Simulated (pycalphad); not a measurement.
## Effect of Sn content in Al-Zn-Sn

All values are pycalphad results on the COST 507 light-alloy database (1999) (1 atm), not direct measurements. The data set is of 1999 and partly superseded. Amounts are mole fractions of atoms.

```csv
alloy,liquidus (K),first solid,solidus (K),phases at 500 K
Al-1.97Zn-2.18Sn (at.%),913,fcc,489,"fcc 0.98, liquid 0.02"
Al-1.97Zn-4.37Sn (at.%),902,fcc,489,"fcc 0.95, liquid 0.05"
Al-1.97Zn-8.73Sn (at.%),886,fcc,488,"fcc 0.91, liquid 0.09"
Al-1.97Zn-13.1Sn (at.%),875,fcc,488,"fcc 0.86, liquid 0.14"
Al-1.97Zn-26.19Sn (at.%),859,fcc,486,"fcc 0.72, liquid 0.28"
```
